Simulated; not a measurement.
**3-layer 2H-HfI2 (2H stacking) in a perpendicular field**

What dipole does a perpendicular field induce in the 3-layer 2H-HfI2 (2H stacking), and does the gap follow? A positive field points along +c.

Method: plane-wave DFT, PBE-D3(BJ), built-in PAW.

### Step 1. The starting structure

The cell holds 9 atoms: 6 I and 3 Hf. Cell: a = 4.049 Å, b = 4.049 Å, c = 68.163 Å, α = 90.0°, β = 90.0°, γ = 120.0°. Regions: layer 1: 2H-HfI2, 3 atoms (2 I and 1 Hf); layer 2: 2H-HfI2, 3 atoms (2 I and 1 Hf); layer 3: 2H-HfI2, 3 atoms (2 I and 1 Hf). Vacuum lies along c.

### Step 2. Relaxing the slab

The starting cell is a guess, so the in-plane lattice and the atoms are relaxed first, with the slab cut off from its images along the normal.

input.yaml

```yaml
crystal:
  lattice:
    - [4.0491, 0.0, 0.0]
    - [-2.02455, 3.5066234625, 0.0]
    - [0.0, 0.0, 68.1627210622]
  atoms:
    - { symbol: I, position: [0.3333333333, 0.6666666667, 0.3638352403] }
    - { symbol: Hf, position: [0.0, 0.0, 0.3930856401] }
    - { symbol: I, position: [0.3333333333, 0.6666666667, 0.42233604] }
    - { symbol: I, position: [0.0, 0.0, 0.4707496002] }
    - { symbol: Hf, position: [0.3333333333, 0.6666666667, 0.5] }
    - { symbol: I, position: [0.0, 0.0, 0.5292503998] }
    - { symbol: I, position: [0.3333333333, 0.6666666667, 0.57766396] }
    - { symbol: Hf, position: [0.0, 0.0, 0.6069143599] }
    - { symbol: I, position: [0.3333333333, 0.6666666667, 0.6361647597] }
  periodic: [true, true, false]
kpoints:
  mp_grid: { grid: [12, 12, 1] }
hamiltonian:
  xc: pbe
  dispersion: d3bj
scf:
  occupations: { method: fermi_dirac, width: 0.05 }
  convergence: { dr2_threshold: 1.0e-09 }
relax:
  f_tol: 0.004
  max_steps: 90
  cell: {}
output:
  write_potential: true
  write_density: true
  volumetric_format: npy
```

Run with:

```bash
> dft run input.yaml --threads 4 --pin off --max-ram 12288MiB --backend cpu --events-out ev --progress --plain --runs-dir out
```

Numbers of over 12 decimals in the logs are rounded to 6 here.

What it wrote:

```text
Warning: relax.cell: scf.convergence.dr2_threshold = 1e-9 eV is looser than the 1.10317230891e-10 eV advised for a relaxation that steers and ends on the stress (1e-10 eV for each atom of the cell: 9, times the square of relax.cell.stress_2d_tol = 0.05 N/m over 28.6 Å (the atoms' height at the walk's start and 5 Å past either face), 1.751e-2 GPa, over a crystal's default 0.05). What an SCF threshold leaves in a stress goes as its square root, and in the free energy as the threshold itself, and one threshold admits the most on a small cell: [figures from the program's tests cut] Set scf.convergence.dr2_threshold to 1.10317230891e-10 eV or tighter. [rest of the remark cut]
Engine: dft, aarch64-unknown-linux-gnu
Pseudopotentials: kind: paw
Pseudopotential: I, paw, valence charge 17, recommended cutoff 420 eV (normal), I.paw
Pseudopotential: Hf, paw, valence charge 26, recommended cutoff 420 eV (normal), Hf.paw
Functional definition: PBE
  parameter kappa = 0.804
  parameter beta = 0.066725
  exchange = pbe_x(kappa = kappa, mu = beta*pi^2/3)
  correlation = pbe_c(beta = beta)
Crystal: 9 atoms, lattice volume = 967.820 Å³
Basis set: ecut = 420 eV, 18911 PW (Γ), exchange–correlation on 60×60×960 points (8 copies of the dense FFT grid, shifted against one another)
Bands: 108, of which v1, the nominal top of the filled ones, is band 90 counted from 1 (89 counted from 0)
Symmetry: 12 space group operations
Space group: P-6m2 (ITA 187), of the structure as read, at distance tolerance 9.9e-5 Å
k-points: 19 of 144 (time reversal used)
Non-local potential: I, projectors of the file, l = 0: 2, l = 1: 2, l = 2: 2, l = 3: 2
Non-local potential: Hf, projectors of the file, l = 0: 3, l = 1: 2, l = 2: 2, l = 3: 3
PAW form: soft (Blöchl's): semilocal exchange-correlation on the pseudo side does not see the compensation charge
PAW one-centre angular grid: I, 590 points (default); XC on 64 Gauss nodes
PAW one-centre angular grid: Hf, 590 points (default); XC on 64 Gauss nodes
Initial density: superposition of atomic densities (neutral atoms: chi_scale 0, normalization atom), corrected by the library's trained network
Initial wavefunctions: pseudopotential atomic-orbital guess
Functional: x = pbe(κ = 0.804, μ = 0.219515), c = pbe(β = 0.066725)
SCF iter   1: F=—  HF=-92248.953408 eV  |F-HF|=—  |Δ(HF+E_count)|=         —  Δρ=1.53e-3  dr2=3.56e-2  ethr=1.77e-3  ⟨swp⟩=14.6  Hψ=11707  notcnv=0  defer=1
preconditioner: auto → Resta (q_TF=auto, 2.061 Å⁻¹)  ε∞=2.0  [insulator: Δε(μ)=0.603 eV  Ē_g=11.464 eV  σ=0.050 eV  W_gap=0.99  n_scr=182 (ndim 8)  ℏωp=11.7 eV  f_vac=0.679  D(μ)=0.01/eV (n_scr^D=0)  ε∞_Penn≈2.0  vacuum switching on, ρ_ref=9.5e-3 e/Å³]
SCF iter   2: F=—  HF=-92248.971624 eV  |F-HF|=—  |Δ(HF+E_count)|=   1.82e-2  Δρ=9.20e-4  dr2=2.06e-2  ethr=1.98e-5  ⟨swp⟩=3.8  Hψ=5528  notcnv=0  defer=49
SCF iter   3: F=—  HF=-92248.973032 eV  |F-HF|=—  |Δ(HF+E_count)|=   1.41e-3  Δρ=5.53e-4  dr2=6.07e-3  ethr=1.14e-5  ⟨swp⟩=3.1  Hψ=3015  notcnv=0  defer=49
SCF iter   4: F=—  HF=-92248.974832 eV  |F-HF|=—  |Δ(HF+E_count)|=   1.80e-3  Δρ=2.81e-4  dr2=1.77e-3  ethr=3.37e-6  ⟨swp⟩=2.9  Hψ=3198  notcnv=0  defer=49
SCF iter   5: F=—  HF=-92248.975197 eV  |F-HF|=—  |Δ(HF+E_count)|=   3.66e-4  Δρ=1.02e-4  dr2=1.72e-4  ethr=9.81e-7  ⟨swp⟩=2.5  Hψ=2699  notcnv=0  defer=49
SCF iter   6: F=—  HF=-92248.975275 eV  |F-HF|=—  |Δ(HF+E_count)|=   7.82e-5  Δρ=3.13e-5  dr2=8.70e-6  ethr=9.57e-8  ⟨swp⟩=3.1  Hψ=3619  notcnv=0  defer=49
SCF iter   7: F=—  HF=-92248.975423 eV  |F-HF|=—  |Δ(HF+E_count)|=   1.48e-4  Δρ=8.05e-6  dr2=9.68e-7  ethr=4.83e-9  ⟨swp⟩=3.1  Hψ=4023  notcnv=0  defer=49
SCF iter   8: F=—  HF=-92248.975424 eV  |F-HF|=—  |Δ(HF+E_count)|=   8.66e-7  Δρ=2.24e-6  dr2=4.80e-8  ethr=5.38e-10  ⟨swp⟩=3.0  Hψ=3916  notcnv=0  defer=49
SCF iter   9: F=—  HF=-92248.975424 eV  |F-HF|=—  |Δ(HF+E_count)|=   1.59e-7  Δρ=9.25e-7  dr2=8.64e-9  ethr=2.66e-11  ⟨swp⟩=3.4  Hψ=4718  notcnv=0  defer=49
SCF iter  10: F=—  HF=-92248.975424 eV  |F-HF|=—  |Δ(HF+E_count)|=   6.55e-9  Δρ=2.95e-7  dr2=1.25e-9  ethr=4.80e-12  ⟨swp⟩=3.0  Hψ=4260  notcnv=0  defer=49
SCF iter  11: F=-92248.975424 eV  HF=-92248.975424 eV  |F-HF|=1.50e-9  |Δ(HF+E_count)|=   6.71e-9  Δρ=1.44e-7  dr2=6.10e-10  ethr=1.00e-12  ⟨swp⟩=11.8  Hψ=13576  notcnv=0
SCF 1 converged in 11 iterations: F = -92248.975424 eV  dr2 = 6.10e-10
  greatest PAW one-centre occupation: 0.999 electrons in one spin orbital (limit 2), on the I atom at site 5 (counted from 0), in its partial waves of l = 2
relax step   1: F+E_penalty+E_count = -92248.97542409 eV  Δ(F+E_penalty+E_count) = +0.000e0 eV  max|allowed force component| = 1.043e0 eV/Å  Δτ_max = 0.0000 Å  P = -19.826 N/m  Ω = 967.820 Å³  fix = [c, alpha, beta]  reactions: c -0.000 N/m  (11 SCF iters, accepted)
Crystal: 9 atoms, lattice volume = 875.807 Å³
Basis set: ecut = 420 eV, 17147 PW (Γ), exchange–correlation on 60×60×960 points (8 copies of the dense FFT grid, shifted against one another)
Initial density: handed on by an earlier stage of this run
Initial wavefunctions: those handed on with the density
iter 1 solved again at ethr=7.54e-4 eV; its pass at ethr=3.10e-3 eV (dr2=1.36e0 eV) is discarded
SCF iter   1: F=—  HF=-92250.766248 eV  |F-HF|=—  |Δ(HF+E_count)|=         —  Δρ=6.55e-3  dr2=1.36e0  ethr=7.54e-4  ⟨swp⟩=2.7  Hψ=12753  notcnv=0
preconditioner: auto → Resta (q_TF=auto, 2.096 Å⁻¹)  ε∞=2.1  [insulator: Δε(μ)=0.848 eV  Ē_g=11.902 eV  σ=0.050 eV  W_gap=1.00  n_scr=158 (ndim 8)  ℏωp=12.3 eV  f_vac=0.680  D(μ)=0.00/eV (n_scr^D=0)  ε∞_Penn≈2.1  vacuum switching on, ρ_ref=1.0e-2 e/Å³]
SCF iter   2: F=—  HF=-92250.572454 eV  |F-HF|=—  |Δ(HF+E_count)|=   1.94e-1  Δρ=2.70e-3  dr2=2.57e-1  ethr=7.54e-4  ⟨swp⟩=5.2  Hψ=4354  notcnv=0  defer=29
SCF iter   3: F=—  HF=-92250.521740 eV  |F-HF|=—  |Δ(HF+E_count)|=   5.07e-2  Δρ=1.31e-3  dr2=1.13e-2  ethr=1.43e-4  ⟨swp⟩=4.1  Hψ=3751  notcnv=0  defer=122
SCF iter   4: F=—  HF=-92250.521905 eV  |F-HF|=—  |Δ(HF+E_count)|=   1.65e-4  Δρ=3.60e-4  dr2=2.96e-3  ethr=6.29e-6  ⟨swp⟩=2.9  Hψ=4340  notcnv=0  defer=122
SCF iter   5: F=—  HF=-92250.521606 eV  |F-HF|=—  |Δ(HF+E_count)|=   2.98e-4  Δρ=1.76e-4  dr2=1.13e-3  ethr=1.64e-6  ⟨swp⟩=3.0  Hψ=3464  notcnv=0  defer=122
SCF iter   6: F=—  HF=-92250.521488 eV  |F-HF|=—  |Δ(HF+E_count)|=   1.19e-4  Δρ=9.89e-5  dr2=9.34e-5  ethr=6.30e-7  ⟨swp⟩=2.8  Hψ=2907  notcnv=0  defer=122
SCF iter   7: F=—  HF=-92250.521507 eV  |F-HF|=—  |Δ(HF+E_count)|=   1.88e-5  Δρ=3.85e-5  dr2=2.29e-5  ethr=5.19e-8  ⟨swp⟩=3.3  Hψ=4553  notcnv=0  defer=118
[...]
relax step   4: F+E_penalty+E_count = -92250.78917682 eV  Δ(F+E_penalty+E_count) = -5.227e-2 eV  max|allowed force component| = 3.613e-2 eV/Å  Δτ_max = 0.1669 Å  P = -0.491 N/m  Ω = 816.747 Å³  energy of the carried Pulay correction = +5.964e-3 eV  fix = [c, alpha, beta]  reactions: c -0.000 N/m  (12 SCF iters, accepted)
[...]
relax step   5: F+E_penalty+E_count = -92250.79240370 eV  Δ(F+E_penalty+E_count) = -3.227e-3 eV  max|allowed force component| = 7.718e-3 eV/Å  Δτ_max = 0.0575 Å  P = -0.064 N/m  Ω = 814.260 Å³  energy of the carried Pulay correction = +6.071e-3 eV  fix = [c, alpha, beta]  reactions: c -0.000 N/m  (11 SCF iters, accepted)
[...]
relax step   6: F+E_penalty+E_count = -92250.79252143 eV  Δ(F+E_penalty+E_count) = -1.177e-4 eV  max|allowed force component| = 8.191e-4 eV/Å  Δτ_max = 0.0191 Å  P = -0.002 N/m  Ω = 814.252 Å³  energy of the carried Pulay correction = +6.071e-3 eV  fix = [c, alpha, beta]  reactions: c -0.000 N/m  (10 SCF iters, accepted)
Basis set: ecut = 420 eV, 15983 PW (Γ), exchange–correlation on 50×50×960 points (8 copies of the dense FFT grid, shifted against one another)
Initial wavefunctions: pseudopotential atomic-orbital guess (no wavefunctions were taken with the density)
iter 1 solved again at ethr=1.06e-6 eV; its pass at ethr=3.10e-3 eV (dr2=1.92e-3 eV) is discarded
SCF iter   1: F=—  HF=-92250.786700 eV  |F-HF|=—  |Δ(HF+E_count)|=         —  Δρ=7.15e-5  dr2=5.60e-6  ethr=1.06e-6  ⟨swp⟩=5.7  Hψ=19805  notcnv=0
eigensolver tolerance schedule: the retry pair's looser diagonalisation over-reported the residual by 341.31 of it (diagonalisation noise at 0.13 of the residual, at the tolerance the schedule requests for it); recorded, not acted on — ethr = c·dr2/N_el stays at c = 1.0e-1
preconditioner: auto → Resta (q_TF=auto, 2.122 Å⁻¹)  ε∞=2.1  [insulator: Δε(μ)=0.479 eV  Ē_g=11.936 eV  σ=0.050 eV  W_gap=0.98  n_scr=148 (ndim 8)  ℏωp=12.8 eV  f_vac=0.676  D(μ)=0.02/eV (n_scr^D=0)  ε∞_Penn≈2.1  vacuum switching on, ρ_ref=1.0e-2 e/Å³]
SCF iter   2: F=—  HF=-92250.786791 eV  |F-HF|=—  |Δ(HF+E_count)|=   9.19e-5  Δρ=4.49e-5  dr2=6.63e-6  ethr=3.11e-9  ⟨swp⟩=4.1  Hψ=5613  notcnv=0
SCF iter   3: F=—  HF=-92250.786792 eV  |F-HF|=—  |Δ(HF+E_count)|=   5.49e-7  Δρ=2.16e-5  dr2=1.27e-6  ethr=3.11e-9  ⟨swp⟩=2.7  Hψ=3797  notcnv=0
SCF iter   4: F=—  HF=-92250.786793 eV  |F-HF|=—  |Δ(HF+E_count)|=   8.54e-7  Δρ=1.02e-5  dr2=6.74e-7  ethr=7.04e-10  ⟨swp⟩=3.1  Hψ=3411  notcnv=0
SCF iter   5: F=—  HF=-92250.786793 eV  |F-HF|=—  |Δ(HF+E_count)|=   9.99e-8  Δρ=3.22e-6  dr2=3.33e-8  ethr=3.74e-10  ⟨swp⟩=2.7  Hψ=3009  notcnv=0
SCF iter   6: F=—  HF=-92250.786793 eV  |F-HF|=—  |Δ(HF+E_count)|=   3.26e-8  Δρ=9.32e-7  dr2=1.33e-8  ethr=1.85e-11  ⟨swp⟩=3.0  Hψ=4540  notcnv=0
SCF iter   7: F=—  HF=-92250.786793 eV  |F-HF|=—  |Δ(HF+E_count)|=   1.54e-9  Δρ=4.27e-7  dr2=2.30e-9  ethr=7.40e-12  ⟨swp⟩=3.1  Hψ=3177  notcnv=0
SCF iter   8: F=-92250.786793 eV  HF=-92250.786793 eV  |F-HF|=2.78e-9  |Δ(HF+E_count)|=  8.00e-10  Δρ=1.56e-7  dr2=1.46e-10  ethr=1.00e-12  ⟨swp⟩=16.8  Hψ=15818  notcnv=0
SCF 7 converged in 8 iterations: F = -92250.786793 eV  dr2 = 1.46e-10
relax step   7: F+E_penalty+E_count = -92250.78679300 eV  Δ(F+E_penalty+E_count) = +5.728e-3 eV  max|allowed force component| = 1.369e-3 eV/Å  Δτ_max = 0.0000 Å  P = -0.020 N/m  Ω = 814.252 Å³  fix = [c, alpha, beta]  reactions: c -0.000 N/m  stress off target by 2.01e-2 N/m on what of the cell is left free  SCF on the basis re-selected at this cell (its energy is not comparable with the rows above)  (8 SCF iters)
basis re-selected at this cell: Δ(F+E_penalty+E_count) = +5.728e-3 eV, ΔP = -0.018 N/m vs the last step (what re-selecting the basis moved, of the pressure what is left beyond the Pulay correction that the steps carried, after the strain that the cell walked since its last selection, with what the two solves' SCF thresholds leave and, on support functions, any second-order correction that the steps lacked; it is no measure of the basis error at this ecutwfc). The dense FFT grid was sized anew with the basis: this SCF ran on 25×25×480 points, the steps before it on 30×30×480, so part of this shift can come from that change (see relax.cell in the input reference). [rest of the remark cut]
SCF converged after 8 iterations
Free energy (F): -92250.786793 eV
Harris-Foulkes:  -92250.786793 eV  (|F-HF|=2.78e-9)
Internal energy: -92250.786467 eV  (E = F + TS)
E sigma→0 (E₀):  -92250.786630 eV
Entropy (-TS):   -0.000326 eV (-0.036 meV/atom)
Fermi energy:    -2.911407 eV
--- Per-component energies (eV) ---
  E_band       = -5226.615765
  E_kinetic    = 2406.215285
  E_local      = -2471610.808943  (includes V_loc(G=0)·N_el)
  E_nonlocal   = -4278.718783
  E_hartree    = 1234022.758879
  E_xc         = -1668.223314
  E_vxc        = -1571.149073  (∫ρ·V_xc dr)
  E_paw        = -49675.832480  (= ΣΔE_a)
  E_vpaw       = 1782.324983  (= ΣTr[D̂ρ^β])
  E_aug_tail   = 0.000054  (compensation charges beyond the density's cutoff)
  E_ewald      = 1198557.202941
  E_disp       = -3.380106  (pairwise vdW)
  E_smearing   = -0.000326  (= −TS)
  E_closure    = 0.000000  (closes the sum)
  Σ components = -92250.786793   (vs F -92250.786793, Δ=0.00e0)
--- Forces (eV/Å), atoms counted from 1 ---
  atom   1  I      0.00000000    -0.00000000    -0.00136866
  atom   2  Hf     0.00000000     0.00000000    -0.00043403
  atom   3  I     -0.00000000    -0.00000000     0.00076039
  atom   4  I     -0.00000000     0.00000000    -0.00050649
  atom   5  Hf     0.00000000    -0.00000000     0.00000000
  atom   6  I      0.00000000     0.00000000     0.00050649
  atom   7  I      0.00000000    -0.00000000    -0.00076039
  atom   8  Hf    -0.00000000     0.00000000     0.00043403
  atom   9  I     -0.00000000    -0.00000000     0.00136866
  max |Σ_I F_I| component: 1.16e-17 eV/Å
--- 2D stress c σ (N/m, compression-positive) ---
       -0.020067       0.000000       0.000000
        0.000000      -0.020067      -0.000000
        0.000000      -0.000000      -0.000000
  P = ½ c Tr σ = -0.0201 N/m
--- Band table (eV; the first three rows and the last of 19) ---
  k-point 0: bands = [... 86 lower, -5.7555, -4.0951, -3.8308, -3.5806, -1.8709, -1.8709, -1.8188, -1.8188, ... 14 higher]
  k-point 1: bands = [... 86 lower, -5.8824, -4.0452, -3.8181, -3.6068, -2.0178, -1.9971, -1.9490, -1.8606, ... 14 higher]
  k-point 2: bands = [... 86 lower, -6.1738, -3.9690, -3.8666, -3.7892, -2.3786, -2.2516, -2.0477, -1.7676, ... 14 higher]
  k-point 18: bands = [... 86 lower, -7.3079, -3.3152, -3.2225, -3.1191, -1.9769, -1.6127, -1.5056, -1.5011, ... 14 higher]
  the weakly bound empty levels are not read free of the cell's end (no_gap_told)
--- Relaxed structure (6 steps of the walk, 6 accepted, 1 SCFs on fresh bases) ---
  F+E_penalty+E_count = -92250.78679300 eV   max|allowed force component| = 1.369e-3 eV/Å   (the final SCF, on the basis selected at the relaxed cell)
  cell:  # Å, volume = 814.2518 Å³
    - [3.713989, 0.0, 0]
    - [-1.856994, 3.216409, 0]
    - [0, 0, 68.1627210622]
  atoms:
    - { symbol: I, position: [0.333333, 0.666667, 0.364282] }
    - { symbol: Hf, position: [0, -2.17018904013385e-17, 0.392916] }
    - { symbol: I, position: [0.333333, 0.666667, 0.421504] }
    - { symbol: I, position: [-2.1521804219213528e-19, -2.1701890401338506e-17, 0.471441] }
    - { symbol: Hf, position: [0.333333, 0.666667, 0.5] }
    - { symbol: I, position: [2.1521804219210446e-19, -2.1701890401338506e-17, 0.528559] }
    - { symbol: I, position: [0.333333, 0.666667, 0.578496] }
    - { symbol: Hf, position: [0, -2.17018904013385e-17, 0.607084] }
    - { symbol: I, position: [0.333333, 0.666667, 0.635718] }
```

Elapsed: 9.9 min, on 4 threads of Arm Neoverse V1, shared host; peak memory 3.1 GiB.

Step by step:

```
step  energy less that of the first step (eV)  largest force component (eV/Å)  volume (Å³)
   1                                   0.0000                          1.0433       967.82
   2                                  -1.5462                          0.3191       875.81
   3                                  -1.7615                          0.2069       790.36
   4                                  -1.8138                          0.0361       816.75
   5                                  -1.8170                          0.0077       814.26
   6                                  -1.8171                          0.0008       814.25
  7*                                  -1.8114                          0.0014       814.25
```

Relaxation steps marked * repeat the geometry before them on a plane-wave basis chosen anew for their cell, so energy and pressure can jump there.

Forces are held to the 12 operations that the run works with; a distortion that breaks them can't arise in this run.

```csv
cell as run,before,after,change
a (Å),4.049,3.714,-8.3 %
b (Å),4.049,3.714,-8.3 %
```

The atoms that moved most (Å, along periodic axes as changes of fractional coordinates times the final cell, across vacuum about the mean position):

| atom | dx | dy | dz | length |
| --- | --- | --- | --- | --- |
| I3 | 0.000 | 0.000 | -0.057 | 0.057 |
| I7 | 0.000 | 0.000 | 0.057 | 0.057 |
| I6 | 0.000 | 0.000 | -0.047 | 0.047 |
| I4 | 0.000 | 0.000 | 0.047 | 0.047 |
| I9 | 0.000 | 0.000 | -0.030 | 0.030 |
| I1 | 0.000 | 0.000 | 0.030 | 0.030 |
| Hf2 | 0.000 | 0.000 | -0.012 | 0.012 |
| Hf8 | 0.000 | 0.000 | 0.012 | 0.012 |

This step gave:

```yaml
energy_at_zero_smearing: -92250.7866 eV
```

The lattice constant a goes from 4.049 to 3.714 Å.

(Continued in part 2 of 3.)

[Logs are printed without paths, hosts, clocks, repeated set-up lines and the standing remarks that a program may print on its own settings, such as how far it seeks lower states.]

[Hosts, paths, dates, database ids (printed as entryN), source tags and the programs' standing remarks are cut or masked in the printed files.]

[Maps of the electrostatic potential energy from the program leave out the sawtooth potential of an applied field or a dipole correction, so their vacuum need not be flat; planar profiles and work functions include it.]
